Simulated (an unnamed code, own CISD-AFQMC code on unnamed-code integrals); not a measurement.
CH, SMILES `[CH+]` (lower singlet) (charge 1, multiplicity 1). This singlet lies 1.21 eV below the relaxed triplet at the level composite: frozen-core CCSD(T) with HF/cc-pV5Z and the correlation energy extrapolated as X^-3 from cc-pVQZ and cc-pV5Z, plus full CI minus CCSD(T) in cc-pVDZ // B3LYP-D3(BJ)/def2-TZVP (unnamed code).

Cartesian coordinates (Å):
```xyz
2

C      0.5688     0.0000     0.0000
H     -0.5688     0.0000     0.0000
```
Charge +1, spin multiplicity 1.

Frozen-core correlation energies in cc-pVDZ at a geometry from B3LYP-D3(BJ)/def2-TZVP, on an HF energy of -37.90067 Ha (<S^2> = 0.00, restricted and unstable towards unrestricted orbitals). Wave-function levels are from the unnamed code, the walk from an own CISD-AFQMC code on the unnamed code integrals (time step 0.005/Ha, trial state from CCSD amplitudes, largest double 0.11).

```json
[
 {"level": "MP2", "correlation energy (mHa)": "-68.5"},
 {"level": "CCSD", "correlation energy (mHa)": "-99.7"},
 {"level": "CCSD(T)", "correlation energy (mHa)": "-101.2"},
 {"level": "full CI", "correlation energy (mHa)": "-101.7"}
]
```

Task: What correlation energy does phaseless AFQMC give, and where does it lie among these levels?

Result: -101.8 ± 0.2 mHa (one standard error). AFQMC minus each level: MP2 -33.3 mHa, CCSD -2.1 mHa, CCSD(T) -0.6 mHa, full CI -0.1 mHa.
